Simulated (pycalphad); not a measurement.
CALPHAD calculation (pycalphad, COST 507 light-alloy database (1999)), 1 atm. The data set is of 1999 and partly superseded. Phase fractions are per mole of atoms. Diffusion is slow at the low end, where real alloys seldom reach equilibrium.

Q: Give the equilibrium state of Ti-21.75Ta (wt.%) at 457 °C.

A: 
```
T = 730.00 K, P = 101325 Pa, N = 1 mol of atoms
G = -29130 J/mol, H = 12680 J/mol, S = 57.27 J/(mol K)  (SER reference)
chemical potentials (J/mol): Ti -28537, Ta -37190
phase             fraction      x(Ti)      x(Ta)
HCP_A3              0.9390     0.9776     0.0224
BCC_A2              0.0610     0.2211     0.7789
```

Q: Give the equilibrium state of Ti-21.75Ta (wt.%) at 1737 °C.

A: liquid, fraction 0.593, with 18.0 Ta wt.%; bcc, fraction 0.407, with 26.8 Ta wt.%.

BCC_A2 is bcc; HCP_A3 is hcp.
